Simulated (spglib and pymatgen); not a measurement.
# CeP3H8O7 in P-1

Space group P-1 (No. 2); a = 7.2386 Å, b = 8.0803 Å, c = 9.0443 Å, α = 110.75°, β = 97.58°, γ = 104.93°

| atom | site | symmetry | x | y | z |
|---|---|---|---|---|---|
| Ce | 2i | 1 | 0.3464 | 0.1878 | 0.1323 |
| H | 2i | 1 | 0.1325 | 0.6223 | 0.6766 |
| H | 2i | 1 | 0.8495 | 0.1463 | 0.4070 |
| H | 2i | 1 | 0.0485 | 0.6170 | 0.2047 |
| H | 2i | 1 | 0.0402 | 0.9011 | 0.3512 |
| H | 2i | 1 | 0.4639 | 0.1532 | 0.6228 |
| H | 2i | 1 | 0.2759 | 0.3212 | 0.5834 |
| H | 2i | 1 | 0.3196 | 0.7164 | 0.0292 |
| H | 2i | 1 | 0.6681 | 0.4909 | 0.0483 |
| P | 2i | 1 | 0.8521 | 0.1860 | 0.2664 |
| P | 2i | 1 | 0.0317 | 0.7816 | 0.1894 |
| P | 2i | 1 | 0.4697 | 0.3110 | 0.5860 |
| O | 2i | 1 | 0.0352 | 0.1599 | 0.2097 |
| O | 2i | 1 | 0.6549 | 0.0674 | 0.1403 |
| O | 2i | 1 | 0.2159 | 0.8678 | 0.1419 |
| O | 2i | 1 | 0.1715 | 0.2681 | 0.9194 |
| O | 2i | 1 | 0.3837 | 0.5168 | 0.2734 |
| O | 2i | 1 | 0.5013 | 0.2678 | 0.4148 |
| O | 2i | 1 | 0.6222 | 0.3649 | 0.0487 |

Problem. Expand the sites to the full conventional cell.

Solution. 38 atoms, in fractional coordinates:

```json
[
 {"atom": "Ce", "x": "0.3464", "y": "0.1878", "z": "0.1323"},
 {"atom": "Ce", "x": "0.6536", "y": "0.8122", "z": "0.8677"},
 {"atom": "H", "x": "0.1325", "y": "0.6223", "z": "0.6766"},
 {"atom": "H", "x": "0.8675", "y": "0.3777", "z": "0.3234"},
 {"atom": "H", "x": "0.1505", "y": "0.8537", "z": "0.5930"},
 {"atom": "H", "x": "0.8495", "y": "0.1463", "z": "0.4070"},
 {"atom": "H", "x": "0.0485", "y": "0.6170", "z": "0.2047"},
 {"atom": "H", "x": "0.9515", "y": "0.3830", "z": "0.7953"},
 {"atom": "H", "x": "0.0402", "y": "0.9011", "z": "0.3512"},
 {"atom": "H", "x": "0.9598", "y": "0.0989", "z": "0.6488"},
 {"atom": "H", "x": "0.4639", "y": "0.1532", "z": "0.6228"},
 {"atom": "H", "x": "0.5361", "y": "0.8468", "z": "0.3772"},
 {"atom": "H", "x": "0.2759", "y": "0.3212", "z": "0.5833"},
 {"atom": "H", "x": "0.7241", "y": "0.6788", "z": "0.4167"},
 {"atom": "H", "x": "0.3196", "y": "0.7164", "z": "0.0292"},
 {"atom": "H", "x": "0.6804", "y": "0.2836", "z": "0.9708"},
 {"atom": "H", "x": "0.3319", "y": "0.5091", "z": "0.9517"},
 {"atom": "H", "x": "0.6681", "y": "0.4909", "z": "0.0483"},
 {"atom": "P", "x": "0.1479", "y": "0.8140", "z": "0.7336"},
 {"atom": "P", "x": "0.8521", "y": "0.1860", "z": "0.2664"},
 {"atom": "P", "x": "0.0317", "y": "0.7816", "z": "0.1894"},
 {"atom": "P", "x": "0.9683", "y": "0.2184", "z": "0.8106"},
 {"atom": "P", "x": "0.4697", "y": "0.3110", "z": "0.5860"},
 {"atom": "P", "x": "0.5303", "y": "0.6890", "z": "0.4140"},
 {"atom": "O", "x": "0.0352", "y": "0.1599", "z": "0.2097"},
 {"atom": "O", "x": "0.9648", "y": "0.8401", "z": "0.7903"},
 {"atom": "O", "x": "0.3451", "y": "0.9326", "z": "0.8597"},
 {"atom": "O", "x": "0.6549", "y": "0.0674", "z": "0.1403"},
 {"atom": "O", "x": "0.2159", "y": "0.8678", "z": "0.1419"},
 {"atom": "O", "x": "0.7841", "y": "0.1322", "z": "0.8581"},
 {"atom": "O", "x": "0.1715", "y": "0.2681", "z": "0.9194"},
 {"atom": "O", "x": "0.8285", "y": "0.7319", "z": "0.0806"},
 {"atom": "O", "x": "0.3837", "y": "0.5168", "z": "0.2734"},
 {"atom": "O", "x": "0.6163", "y": "0.4832", "z": "0.7266"},
 {"atom": "O", "x": "0.4987", "y": "0.7322", "z": "0.5852"},
 {"atom": "O", "x": "0.5013", "y": "0.2678", "z": "0.4148"},
 {"atom": "O", "x": "0.3778", "y": "0.6351", "z": "0.9513"},
 {"atom": "O", "x": "0.6222", "y": "0.3649", "z": "0.0487"}
]
```

Structure: Materials Project mp-505610, relaxed with DFT. (spglib and pymatgen; tolerance 0.01 Å.)
